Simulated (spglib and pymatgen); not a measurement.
A powder of Zr₄Ni₂N is cubic.

Simulated powder pattern, Cu Kα, λ = 1.54184 Å (kinematic, ideal powder, no thermal factors, no anomalous dispersion; the 18 strongest lines at most, above 1 %, up to 2θ = 90°):

```csv
2θ (°),I/Imax (%)
31.77,19
35.84,39
38.09,100
41.62,30
43.62,3.7
44.27,4.9
49.24,4.6
51.58,5.4
57.68,5.6
61.87,4.7
64.40,35
65.89,11
69.80,3.9
77.34,18
79.65,3.9
81.02,4.2
81.48,4.8
88.29,3.5
```

Problem. Index the lines and give the lattice centring and cell parameters.

Solution. Centring F, a = b = c = 12.2759 Å, α = β = γ = 90.00°. Lines: 31.77° (331), 35.84° (422), 38.09° (511)+(333), 41.62° (440), 43.62° (531), 44.27° (442), 49.24° (622), 51.58° (444), 57.68° (553)+(731), 61.87° (733), 64.40° (660)+(822), 65.89° (555)+(751), 69.80° (753)+(911), 77.34° (933)+(755), 79.65° (10 2 0)+(862), 81.02° (951)+(773), 81.48° (10 2 2)+(666), 88.29° (775)+(11 1 1). The structure behind the pattern has space group Fd-3m, origin choice 1 (No. 227); the lines alone need not fix it.

Structure: Materials Project mp-1194181, relaxed with DFT. Worked out with spglib and pymatgen to 0.01 Å.
